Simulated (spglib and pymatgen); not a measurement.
Space group P6₃/mcm (No. 193); a = b = 8.524 Å, c = 5.798 Å, α = β = 90.00°, γ = 120.00°

```csv
atom,site,symmetry,x,y,z
Zr,4d,3.2,0.3333,0.6667,0.0000
Zr,6g,m2m,0.2493,0.2493,0.7500
Sn,6g,m2m,0.3909,0.3909,0.2500
```

The cell is strained by +2 % along [111]; perpendicular directions and fractional coordinates are kept.

Question: Give the symmetry of the changed crystal and its independent sites.

Answer: Monoclinic, point group 2/m (order 4, from 24), Pearson symbol mS32. Geometry alone; nothing is said of energy. Sites in one of the equivalent settings:

Space group C2/m (No. 12); a = 8.6405 Å, b = 14.7633 Å, c = 5.8346 Å, α = γ = 90.00°, β = 91.06°

```tsv
atom	site	symmetry	x	y	z
Zr	4g	2	0.0000	0.3333	0.0000
Zr	4h	2	0.5000	0.1667	0.5000
Zr	8j	1	0.1247	0.1247	0.7500
Zr	4i	m	0.2493	0.0000	0.2500
Sn	8j	1	0.1954	0.1954	0.2500
Sn	4i	m	0.1091	0.5000	0.2500
```

Structure: Materials Project mp-510522, relaxed with DFT. (spglib and pymatgen; tolerance 0.01 Å.)
